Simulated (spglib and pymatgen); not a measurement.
This cell was written in a non-standard basis with a shifted origin.

```yaml
crystal:
  lattice:
    - [3.01282, -7.42382, -0.68240]
    - [2.33468, -3.38362, -4.26168]
    - [4.77829, 6.11116, 5.99282]
  atoms:
    - { symbol: Bi, position: [0.58334, 0.76999, 0.88027] }
    - { symbol: Bi, position: [0.54856, 0.17141, 0.38027] }
    - { symbol: Bi, position: [0.04856, 0.80477, 0.88027] }
    - { symbol: Bi, position: [0.08334, 0.13663, 0.38027] }
    - { symbol: O, position: [0.89164, 0.91095, 0.08358] }
    - { symbol: O, position: [0.74026, 0.15571, 0.67696] }
    - { symbol: O, position: [0.24026, 0.43707, 0.58358] }
    - { symbol: O, position: [0.44536, 0.29518, 0.88027] }
    - { symbol: O, position: [0.18654, 0.05400, 0.88027] }
    - { symbol: O, position: [0.74026, 0.56233, 0.08358] }
    - { symbol: O, position: [0.24026, 0.03045, 0.17696] }
    - { symbol: O, position: [0.89164, 0.50433, 0.67696] }
    - { symbol: O, position: [0.68654, 0.64622, 0.38027] }
    - { symbol: O, position: [0.39164, 0.37907, 0.17696] }
    - { symbol: O, position: [0.39164, 0.78569, 0.58358] }
    - { symbol: O, position: [0.94536, 0.88740, 0.38027] }
    - { symbol: Rh, position: [0.06595, 0.47070, 0.13027] }
    - { symbol: Rh, position: [0.56595, 0.97070, 0.63027] }
    - { symbol: Rh, position: [0.06595, 0.97070, 0.63027] }
    - { symbol: Rh, position: [0.56595, 0.47070, 0.13027] }
```

Task: Find the space group, the conventional cell and the occupied Wyckoff positions.

Result: Orthorhombic, point group mmm, Pearson symbol oP20; the primitive cell holds 20 atoms. Sites, in one of the equivalent choices of origin:

Space group Pnma (No. 62); a = 5.9213 Å, b = 7.8122 Å, c = 5.4401 Å, α = β = γ = 90.00°

```tsv
atom	site	symmetry	x	y	z
Bi	4c	.m.	0.0667	0.2500	0.9826
Rh	4b	-1	0.0000	0.0000	0.5000
O	8d	1	0.1874	0.5467	0.1743
O	4c	.m.	0.4539	0.2500	0.1206
```

Coordinates from mp-573119 of the Materials Project (computed, not measured). (spglib and pymatgen; tolerance 0.01 Å.)
